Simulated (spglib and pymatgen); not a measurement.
Space group P-1 (No. 2); a = 4.942 Å, b = 6.538 Å, c = 11.270 Å, α = 88.43°, β = 89.26°, γ = 88.98°

```tsv
atom	site	symmetry	x	y	z
Ca	1f	-1	0.5000	0.0000	0.5000
Ca	2i	1	0.5191	0.7465	0.2200
Ca	2i	1	0.0206	0.2533	0.2740
Co	1c	-1	0.0000	0.5000	0.0000
Co	1h	-1	0.5000	0.5000	0.5000
Co	1a	-1	0.0000	0.0000	0.0000
Si	2i	1	0.0812	0.7339	0.4123
Si	2i	1	0.5891	0.2511	0.0822
O	2i	1	0.2493	0.2670	0.5865
O	2i	1	0.2558	0.2534	0.0790
O	2i	1	0.2016	0.9418	0.3434
O	2i	1	0.7193	0.4507	0.1470
O	2i	1	0.2332	0.5381	0.3475
O	2i	1	0.7224	0.0457	0.1501
O	2i	1	0.2536	0.7483	0.0503
O	2i	1	0.2176	0.7308	0.5475
```

Q: Expand the sites to the full conventional cell.

A: 28 atoms, in fractional coordinates:

```json
[
 {"atom": "Ca", "x": "0.5000", "y": "0.0000", "z": "0.5000"},
 {"atom": "Ca", "x": "0.4809", "y": "0.2535", "z": "0.7800"},
 {"atom": "Ca", "x": "0.5191", "y": "0.7465", "z": "0.2200"},
 {"atom": "Ca", "x": "0.0206", "y": "0.2533", "z": "0.2740"},
 {"atom": "Ca", "x": "0.9794", "y": "0.7467", "z": "0.7260"},
 {"atom": "Co", "x": "0.0000", "y": "0.5000", "z": "0.0000"},
 {"atom": "Co", "x": "0.5000", "y": "0.5000", "z": "0.5000"},
 {"atom": "Co", "x": "0.0000", "y": "0.0000", "z": "0.0000"},
 {"atom": "Si", "x": "0.0812", "y": "0.7339", "z": "0.4123"},
 {"atom": "Si", "x": "0.9188", "y": "0.2661", "z": "0.5877"},
 {"atom": "Si", "x": "0.4109", "y": "0.7489", "z": "0.9178"},
 {"atom": "Si", "x": "0.5891", "y": "0.2511", "z": "0.0822"},
 {"atom": "O", "x": "0.2493", "y": "0.2670", "z": "0.5865"},
 {"atom": "O", "x": "0.7507", "y": "0.7330", "z": "0.4135"},
 {"atom": "O", "x": "0.2558", "y": "0.2534", "z": "0.0790"},
 {"atom": "O", "x": "0.7442", "y": "0.7466", "z": "0.9210"},
 {"atom": "O", "x": "0.2016", "y": "0.9418", "z": "0.3434"},
 {"atom": "O", "x": "0.7984", "y": "0.0582", "z": "0.6566"},
 {"atom": "O", "x": "0.2807", "y": "0.5493", "z": "0.8530"},
 {"atom": "O", "x": "0.7193", "y": "0.4507", "z": "0.1470"},
 {"atom": "O", "x": "0.2332", "y": "0.5381", "z": "0.3475"},
 {"atom": "O", "x": "0.7668", "y": "0.4619", "z": "0.6525"},
 {"atom": "O", "x": "0.2776", "y": "0.9543", "z": "0.8499"},
 {"atom": "O", "x": "0.7224", "y": "0.0457", "z": "0.1501"},
 {"atom": "O", "x": "0.2536", "y": "0.7483", "z": "0.0503"},
 {"atom": "O", "x": "0.7464", "y": "0.2517", "z": "0.9497"},
 {"atom": "O", "x": "0.2176", "y": "0.7308", "z": "0.5475"},
 {"atom": "O", "x": "0.7824", "y": "0.2692", "z": "0.4525"}
]
```

Structure: Materials Project mp-1227139, relaxed with DFT. Analysis: spglib and pymatgen, 0.01 Å.
